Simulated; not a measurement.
# Worked sum: surface energy of the FeClO(001) slab, the mean of its two faces

We look at the surface energy of the FeClO(001) slab, the mean of its two faces. Reaction: 2 FeClO (Pmmn) → cell A.

A: a slab of FeClO (Pmmn) cut along (001), 6 atoms, rectangular cell of 3.29 × 3.74 Å (12.3 Å²), symmetry Pmmn within 0.02 Å, 5.3 Å thick under 16 Å of vacuum, in-plane vectors held at the crystal's; planes from bottom to top: Cl | Fe | O × 2 | Fe | Cl; all atoms within 0.5 Å of the crystal's sites, in a cell too small to show a reconstruction; partly filled levels (a metallic host or states in the gap) with PBE; spin state with PBE: moments up on 1 and down on 1 atoms, net moment 0.0 μB a cell.

The program with PAW potentials; structures come from PBE+D3(BJ) relaxations, nuclei static, no net charge. The program runs with its default PAW set. Other levels take these structures. The lattices are those relaxed with PBE+D3(BJ), so at other levels the solids can be strained, which adds to the spread. The PAW files were made for PBE and serve at the other functionals too. Space groups of crystals are read within 0.01 Å. The d electrons get no Hubbard U. No search over spin orders was made beyond those shown. The state moves with the level: A is free of partly filled levels with r2SCAN+D4 but metallic or partly filled with PBE; FeClO (Pmmn) is free of partly filled levels with r2SCAN+D4 but metallic or partly filled with PBE.

Total energies of the cells in eV, at zero smearing width. They compare only within one column; the weights balance every element.

| cell | atoms | weight | r2SCAN+D4 | LDA |
|---|---|---|---|---|
| A: FeClO(001) slab | 6 | +1 | -12279.44388 | -12038.50965 |
| FeClO (Pmmn) | 6 | −1 | -12279.59348 | -12038.62285 |

r2SCAN+D4: (-12279.44388) − (-12279.59348) = 0.1496 eV; dividing by 2 × 12.301 Å² and converting at 16.022 J/m² per eV/Å² gives 0.10 J/m².

LDA: (-12038.50965) − (-12038.62285) = 0.1132 eV; dividing by 2 × 12.301 Å² and converting at 16.022 J/m² per eV/Å² gives 0.07 J/m².
